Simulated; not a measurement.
# Habitual settings against a tight run: TaTi3 (P1, 4 atoms in the cell)

Self-consistent single point.

```
TaTi3
1.0
   -1.99787     1.99787     4.39797
    1.99787    -1.99787     4.39797
    1.99787     1.99787    -4.39797
Ti Ta
3 1
Direct
  0.74034   0.25364   0.49890
  0.24911   0.74312   0.49622
  0.50491   0.50628   0.00575
  0.00564   0.99695   0.99913
```

Computed with LDA (PW92), PAW files made with PBE (plane waves).

Base settings: basis.ecutwfc = 420 eV; kpoints.mp_grid.grid = 7 7 9; hamiltonian.xc = lda; hamiltonian.pseudopotentials = {kind: paw} (the program's default PAW files); scf.occupations.method = fermi_dirac; scf.occupations.width = 0.1 eV.

Tight run (finer mesh or higher cutoff; not a proven limit): basis.ecutwfc: 420 eV → 590 eV; kpoints.mp_grid.grid: 7 7 9 → 10 10 13; scf.convergence.dr2_threshold: default (1e-07 eV) → 1e-09 eV. It gave Fermi level (on the code's own zero) 14.25 eV; pressure -8.89 GPa; largest force (vector length) 0.291 eV/Å.

Quick runs, as changes from the base:
- A: the base itself
- B: basis.ecutwfc: 420 eV → 210 eV; kpoints.mp_grid.grid: 7 7 9 → 2 2 2
- C: basis.ecutwfc: 420 eV → 295 eV; kpoints.mp_grid.grid: 7 7 9 → 8 8 8; scf.occupations.method: fermi_dirac → cold; scf.occupations.width: 0.1 eV → 0.272 eV; kpoints.mp_grid.shift: default → 0.5 0.5 0.5; scf.convergence.dr2_threshold: default (1e-07 eV) → 0.0001 eV
- D: basis.ecutwfc: 420 eV → 335 eV; kpoints.mp_grid.grid: 7 7 9 → 6 6 6; kpoints.mp_grid.shift: default → 0.5 0.5 0.5; scf.convergence.dr2_threshold: default (1e-07 eV) → 0.0001 eV
- E: kpoints.mp_grid.grid: 7 7 9 → 4 4 4; scf.occupations.method: fermi_dirac → gaussian; scf.occupations.width: 0.1 eV → 0.5 eV
- F: basis.ecutwfc: 420 eV → 250 eV; kpoints.mp_grid.grid: 7 7 9 → 3 3 3

Energies are extrapolated to zero smearing width, which holds to low order in the width alone.

The count of work is k-points × plane waves × bands × iterations; it is no time. 

Pressures in the table are the program's without its Pulay estimate, at a fixed set of plane waves; the tight run's value above holds the estimate.

The starting cell comes from a database of computed structures (which also holds hypothetical and non-ambient phases and stackings), without a prior relaxation at this level. Its atoms were displaced at random from the sites of space group no. 139. Spin polarisation is off. In the base run, with a pressure of about -9 GPa the cell is away from its equilibrium volume at this level.

| run | energy less tight (meV/atom) | pressure less tight (GPa) | largest miss in a force vector (eV/Å) | count of work / tight |
|---|---|---|---|---|
| A | 1.0 | -0.01 | 0.001 | 0.16 |
| B | 2130.1 | -95.49 | 0.414 | 0.0026 |
| C | 73.4 | -6.49 | 0.014 | 0.081 |
| D | 9.7 | -1.00 | 0.005 | 0.048 |
| E | -3.4 | 0.74 | 0.028 | 0.027 |
| F | 509.1 | -29.15 | 0.093 | 0.0052 |

Among the runs at the tight run's level, the energy misses run from 1.0 to 2130.1 meV/atom.

Keys are those of the program.
